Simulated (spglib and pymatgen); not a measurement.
Space group Fd-3m, origin choice 1 (No. 227); a = b = c = 10.361 Å, α = β = γ = 90.00°

```csv
atom,site,symmetry,x,y,z
Cs,8b,-43m,0.5000,0.5000,0.5000
W,16c,.-3m,0.1250,0.1250,0.1250
O,48f,2.mm,0.0000,0.0000,0.1847
```

Problem. List the strongest reflections for Cu Kα radiation (λ = 1.54184 Å).

Solution. Simulated powder pattern, Cu Kα, λ = 1.54184 Å (kinematic, ideal powder, no thermal factors, no anomalous dispersion; the 30 strongest lines at most, above 1 %, up to 2θ = 90°):

| 2θ (°) | d (Å) | I/Imax (%) | hkl |
|---|---|---|---|
| 14.81 | 5.982 | 29 | (111) |
| 24.30 | 3.663 | 13 | (220) |
| 28.57 | 3.124 | 100 | (311) |
| 29.87 | 2.991 | 51 | (222) |
| 34.63 | 2.590 | 5.9 | (400) |
| 37.85 | 2.377 | 2.1 | (331) |
| 42.75 | 2.115 | 3.1 | (422) |
| 45.49 | 1.994 | 35 | (511)+(333) |
| 49.78 | 1.832 | 39 | (440) |
| 52.23 | 1.751 | 5.2 | (531) |
| 56.14 | 1.638 | 4.9 | (620) |
| 58.41 | 1.580 | 15 | (533) |
| 59.15 | 1.562 | 24 | (622) |
| 62.06 | 1.496 | 3.1 | (444) |
| 64.19 | 1.451 | 4.0 | (551)+(711) |
| 67.67 | 1.385 | 3.7 | (642) |
| 69.71 | 1.349 | 25 | (731)+(553) |
| 73.06 | 1.295 | 6.3 | (800) |
| 78.30 | 1.221 | 1.7 | (660)+(822) |
| 80.24 | 1.196 | 11 | (751)+(555) |
| 80.88 | 1.189 | 9.9 | (662) |
| 83.44 | 1.158 | 4.1 | (840) |
| 85.35 | 1.137 | 1.7 | (753)+(911) |
| 88.53 | 1.105 | 1.5 | (664) |

Coordinates from mp-21857 of the Materials Project (computed, not measured). (spglib and pymatgen; tolerance 0.01 Å.)
